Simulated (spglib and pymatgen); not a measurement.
**GeAsAu: one structure**

This cell was written in a non-standard basis with a shifted origin.

```xyz
6
Lattice="7.5022 0.0000 0.0000 3.7511 3.1343 0.0000 4.4544 0.0000 5.5582" Properties=species:S:1:pos:R:3 pbc="T T T"
As     7.0514     2.2600     2.4247
As     9.3180     2.2600     3.3702
Au     5.5464     1.4707     4.3030
Au     3.3208     1.4707     1.4919
Ge     7.1120     0.6514     0.5587
Ge     9.2575     0.6514     5.2362
```

Find the space group, the conventional cell and the occupied Wyckoff positions.

Monoclinic, point group 2, Pearson symbol mS12; the primitive cell holds 6 atoms. Sites, in one of the equivalent choices of origin:

Space group C2 (No. 5); a = 7.5022 Å, b = 6.2686 Å, c = 6.3390 Å, α = γ = 90.00°, β = 118.74°

```
atom  site  symmetry       x       y       z
----  ----  --------  ------  ------  ------
Ge      4c         1  0.1861  0.6209  0.0792
As      4c         1  0.1856  0.3775  0.5851
Au      4c         1  0.2489  0.2516  0.2471
```

Coordinates from mp-1224371 of the Materials Project (computed, not measured). By spglib and pymatgen, symprec 0.01 Å.
